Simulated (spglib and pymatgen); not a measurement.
**TiGa structure problem**

Space group P4/mmm (No. 123); a = 2.796 Å, b = 2.796 Å, c = 3.953 Å, α = 90.00°, β = 90.00°, γ = 90.00°

| atom | site | symmetry | x | y | z |
|---|---|---|---|---|---|
| Ti | 1d | 4/mmm | 0.5000 | 0.5000 | 0.5000 |
| Ga | 1a | 4/mmm | 0.0000 | 0.0000 | 0.0000 |

Question: Which lines does a powder of this crystal give with neutron radiation (λ = 1.5401 Å)?

Answer: Simulated powder pattern, neutron, λ = 1.5401 Å (kinematic, ideal powder, no thermal factors, coherent scattering alone; the 30 strongest lines at most, above 1 %, up to 2θ = 90°):

```json
[
 {"2θ (°)": "22.47", "I/Imax (%)": "98", "hkl": "(001)"},
 {"2θ (°)": "31.97", "I/Imax (%)": "100", "hkl": "(100)"},
 {"2θ (°)": "39.43", "I/Imax (%)": "18", "hkl": "(101)"},
 {"2θ (°)": "45.85", "I/Imax (%)": "6.7", "hkl": "(110)"},
 {"2θ (°)": "45.86", "I/Imax (%)": "3.4", "hkl": "(002)"},
 {"2θ (°)": "51.63", "I/Imax (%)": "85", "hkl": "(111)"},
 {"2θ (°)": "57.00", "I/Imax (%)": "73", "hkl": "(102)"},
 {"2θ (°)": "66.85", "I/Imax (%)": "3.7", "hkl": "(200)"},
 {"2θ (°)": "66.86", "I/Imax (%)": "7.4", "hkl": "(112)"},
 {"2θ (°)": "71.50", "I/Imax (%)": "53", "hkl": "(201)"},
 {"2θ (°)": "71.52", "I/Imax (%)": "13", "hkl": "(003)"},
 {"2θ (°)": "76.03", "I/Imax (%)": "49", "hkl": "(210)"},
 {"2θ (°)": "80.47", "I/Imax (%)": "12", "hkl": "(211)"},
 {"2θ (°)": "80.49", "I/Imax (%)": "5.9", "hkl": "(103)"},
 {"2θ (°)": "84.86", "I/Imax (%)": "5.6", "hkl": "(202)"},
 {"2θ (°)": "89.23", "I/Imax (%)": "42", "hkl": "(113)"}
]
```

Structure: Materials Project mp-2767, relaxed with DFT. Analysis: spglib and pymatgen, 0.01 Å.
